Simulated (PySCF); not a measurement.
Gas-phase reaction: 4 SiCl2F2 ⇌ 2 SiCl + 2 SiF4 + 3 Cl2

Method: PySCF energies plus ideal-gas RRHO corrections (1 bar). † marks an energy on the PBE0/def2-TZVP geometry and frequencies; other levels use their own. 6-31G* has spherical d functions here. Open shells (unrestricted): SiCl (multiplicity 2, electronic degeneracy 4); the rest are closed-shell singlets. Spin-orbit splitting is ignored; it lowers the true energy and changes the entropy of SiCl. The harmonic model lacks anharmonicity and excited electronic states, which grow with temperature; levels with a mode under 35 cm⁻¹ are left out.

ΔH° and ΔS° at 298 K: HF/6-31G* 1534 kJ, 430 J/K; HF/def2-TZVP† 1531 kJ, 421 J/K; M06-2X/def2-TZVP† 1596 kJ, 421 J/K.

Problem. With the heat capacities included, give log10 K (1 bar) at 600, 800, 1200, 1800, 2500 K from HF/6-31G*, HF/def2-TZVP†, M06-2X/def2-TZVP†.

Solution. 
| T (K) | HF/6-31G* | HF/def2-TZVP† | M06-2X/def2-TZVP† |
|---|---|---|---|
| 600 | -111.2 | -111.4 | -117.1 |
| 800 | -78.0 | -78.3 | -82.6 |
| 1200 | -45.0 | -45.3 | -48.2 |
| 1800 | -23.1 | -23.5 | -25.4 |
| 2500 | -11.0 | -11.5 | -12.9 |
